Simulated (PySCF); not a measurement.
Cl₈Si₃. Atoms are numbered in the order given.

```xyz
11

Cl     1.9268     1.6805    -1.5400
Si     1.9384     0.0000    -0.3479
Cl     1.9268    -1.6805    -1.5400
Cl     3.6125     0.0000     0.8487
Si     0.0000     0.0000     0.9496
Cl     0.0000    -1.7028     2.1268
Cl     0.0000     1.7028     2.1268
Si    -1.9384     0.0000    -0.3479
Cl    -1.9268     1.6805    -1.5400
Cl    -3.6125     0.0000     0.8487
Cl    -1.9268    -1.6805    -1.5400
```
Charge 0, spin multiplicity 1.

Geometry optimised at B3LYP-D3(BJ)/def2-SVP. The values are those of a single conformer.

The numbers are results of PySCF with r2SCAN/def2-SVP, not measurements.

Symmetry labels are those of the subgroup C2v that the program uses (full group C2v).

Computed valence orbital energies around the gap with their symmetry:
```tsv
orbital	symmetry	energy (eV)
HOMO−7	A1	-9.01
HOMO−6	B1	-8.73
HOMO−5	B2	-8.68
HOMO−4	A2	-8.68
HOMO−3	A1	-8.53
HOMO−2	B2	-8.52
HOMO−1	A2	-8.43
HOMO	B1	-7.42
LUMO	A1	-2.47
LUMO+1	B2	-2.18
LUMO+2	A1	-1.58
LUMO+3	B1	-1.16
```
